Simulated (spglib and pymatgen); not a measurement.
## AlVCrC: a form to analyse

```
CELL_PARAMETERS angstrom
      2.88111     0.00000     0.00000
     -1.44055     2.49511     0.00000
      0.00000     0.00000    12.87035
ATOMIC_POSITIONS crystal
  Al 0.33333 0.66667 0.74327
  Al 0.66667 0.33333 0.25673
  V  0.66667 0.33333 0.91243
  V  0.33333 0.66667 0.08757
  Cr 0.33333 0.66667 0.41754
  Cr 0.66667 0.33333 0.58246
  C  0.00000 0.00000 0.50000
  C  0.00000 0.00000 0.00000
```

Task: Give the reciprocal lattice vectors (with 2π) and the volume of the Brillouin zone.

Result: rows in 1/Å:
```
2.1808  1.2591  0.0000
0.0000  2.5182  0.0000
0.0000  0.0000  0.4882
```

Zone volume 2.681 Å⁻³.

Task: Reduce the Γ-centred 18×18×4 Monkhorst–Pack mesh by symmetry and time reversal: how many points are left?

Result: 138 of 1296.

Coordinates from mp-1228847 of the Materials Project (computed, not measured). By spglib and pymatgen, symprec 0.01 Å.
